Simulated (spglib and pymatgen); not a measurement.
Space group Pm-3m (No. 221); a = b = c = 3.869 Å, α = β = γ = 90.00°

```json
[
 {"atom": "Pm", "site": "1b", "symmetry": "m-3m", "x": "0.5000", "y": "0.5000", "z": "0.5000"},
 {"atom": "Mg", "site": "1a", "symmetry": "m-3m", "x": "0.0000", "y": "0.0000", "z": "0.0000"}
]
```

The cell is strained by +2 % along [110]; perpendicular directions and fractional coordinates are kept.

**Question.** Give the symmetry of the changed crystal and its independent sites.

**Answer.** Orthorhombic, point group mmm (order 8, from 48), Pearson symbol oS4. (No energy is implied.) Sites in one of the equivalent settings:

Space group Cmmm (No. 65); a = 5.472 Å, b = 5.581 Å, c = 3.869 Å, α = β = γ = 90.00°

```json
[
 {"atom": "Pm", "site": "2c", "symmetry": "mmm", "x": "0.0000", "y": "0.5000", "z": "0.5000"},
 {"atom": "Mg", "site": "2a", "symmetry": "mmm", "x": "0.0000", "y": "0.0000", "z": "0.0000"}
]
```

Structure: Materials Project mp-569593, relaxed with DFT. Analysis: spglib and pymatgen, 0.01 Å.
